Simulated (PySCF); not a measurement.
Gas-phase reaction: 2 SiF2(OH)2 + 3 SiF2 → SiF4 + 3 SiOF2 + H3SiOH

Method: PySCF energies plus ideal-gas RRHO corrections (1 bar). † marks an energy on the PBE0/def2-TZVP geometry and frequencies; other levels use their own. MP2 and CCSD(T) freeze the core. 6-31G* has spherical d functions here. All species are closed-shell singlets. B3LYP is the form with VWN-RPA correlation. No R ln 2 is added for the mirror-image form of SiF2(OH)2. SiF2(OH)2, SiOF2, H3SiOH: computed as isolated molecules; such fragments, hydroxides, amides, oligomers or adducts are transient or little studied in the gas. MP2 isn't extrapolated to the basis-set limit; its ΔH°(298 K) is 235.0 kJ in def2-SVP and 196.1 kJ in def2-TZVPP. CCSD(T) isn't extrapolated to the basis-set limit; its ΔH°(298 K) is 293.7 kJ in def2-SVP and 252.5 kJ in def2-TZVPP. The harmonic model lacks anharmonicity and excited electronic states, which grow with temperature; levels with a mode under 35 cm⁻¹ are left out. Internal rotation in SiF2(OH)2, H3SiOH is treated as a harmonic vibration of one conformer, which makes the entropy rough.

ΔH° and ΔS° at 298 K: B3LYP/6-31G* 247 kJ, -50 J/K; BLYP/def2-TZVP† 229 kJ, -48 J/K; CCSD(T)/def2-SVP† 294 kJ, -48 J/K; M06-2X/def2-TZVP† 286 kJ, -48 J/K; MP2/def2-SVP† 235 kJ, -48 J/K; MP2/def2-TZVPP† 196 kJ, -48 J/K.

Task: With the heat capacities included, give log10 K (1 bar) at 500, 600, 1400, 1800, 2000 K from B3LYP/6-31G*, BLYP/def2-TZVP†, CCSD(T)/def2-SVP†, M06-2X/def2-TZVP†, MP2/def2-SVP†, MP2/def2-TZVPP†.

Result: 
| T (K) | B3LYP/6-31G* | BLYP/def2-TZVP† | CCSD(T)/def2-SVP† | M06-2X/def2-TZVP† | MP2/def2-SVP† | MP2/def2-TZVPP† |
|---|---|---|---|---|---|---|
| 500 | -28.6 | -26.5 | -33.3 | -32.5 | -27.2 | -23.1 |
| 600 | -24.3 | -22.6 | -28.3 | -27.6 | -23.2 | -19.8 |
| 1400 | -12.3 | -11.5 | -13.9 | -13.7 | -11.7 | -10.3 |
| 1800 | -10.3 | -9.6 | -11.5 | -11.3 | -9.8 | -8.7 |
| 2000 | -9.5 | -9.0 | -10.7 | -10.5 | -9.1 | -8.1 |
